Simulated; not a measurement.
NiGe: a form to analyse

NiGe: hexagonal, a = 3.5719 Å, b = 3.5719 Å, c = 2.6372 Å, α = 90.00°, β = 90.00°, γ = 120.00°.

Problem. Compute d for (332) and (131) and their interplanar angle.

Solution. d(332) = 0.543 Å, d(131) = 0.816 Å, angle between normals 16.3°; both lie in the zone [-3 -1 6].

Problem. Compute d for (3 -2 1) and (122) and their interplanar angle.

Solution. d(3 -2 1) = 1.069 Å, d(122) = 0.875 Å, angle between normals 68.5°; both lie in the zone [-6 -5 8].

Problem. Give the spacings of the planes (223) and (0 -2 3) and the angle between them.

Solution. d(223) = 0.626 Å, d(0 -2 3) = 0.764 Å, angle between normals 71.4°; both lie in the zone [6 -3 -2].

The structure was relaxed: PBE, not spin-polarised, no dispersion term. This is a model phase: the elements were set into a structure type, and it need not exist. By spglib and pymatgen, symprec 0.01 Å.
